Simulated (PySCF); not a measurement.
Gas-phase reaction: 2 SiN = Si2N + N

Method: PySCF energies plus ideal-gas RRHO corrections (1 bar). Table values come from the NASA 1993 polynomials. After a fit of one offset per element over all species, the range-separated, M06-2X, PBE0/def2-QZVP and CCSD(T)/def2-TZVPP enthalpies, where run, lie to one side of the table for SiN (+118 kJ/mol), Si2N (-17 kJ/mol): a fault of the table's entry, another state or a shared error of the levels is possible; this was not checked at source. † marks an energy on the PBE0/def2-TZVP geometry and frequencies. Open shells (unrestricted): SiN (multiplicity 2), Si2N (multiplicity 2, electronic degeneracy 4), N (multiplicity 4). Spin-orbit splitting is ignored; it lowers the true energy and changes the entropy of Si2N. B3LYP is the form with VWN-RPA correlation. For this reaction the table lies outside the span of B3LYP, M06-2X, PBE0, r2SCAN, ωB97M-V, ωB97X-V in their largest bases here; which side is off was not settled. The harmonic model lacks anharmonicity and excited electronic states, which grow with temperature; levels with a mode under 35 cm⁻¹ are left out. The table's entry may be an old estimate for SiN, Si2N (not checked at source).

```csv
level,"ΔH°(298 K), kJ",minus table,"ΔG°(1400 K), kJ"
table,125.4,-,147.6
B3LYP/def2-TZVP†,-96.8,-222.2,-79.9
BLYP/def2-TZVP†,-40.7,-166.1,-23.9
M06-2X/def2-TZVP†,-135.8,-261.2,-119.0
PBE/def2-TZVP†,-52.0,-177.4,-35.1
r2SCAN/def2-TZVP†,-108.2,-233.6,-91.3
LDA/def2-TZVP†,-41.5,-166.9,-24.7
```
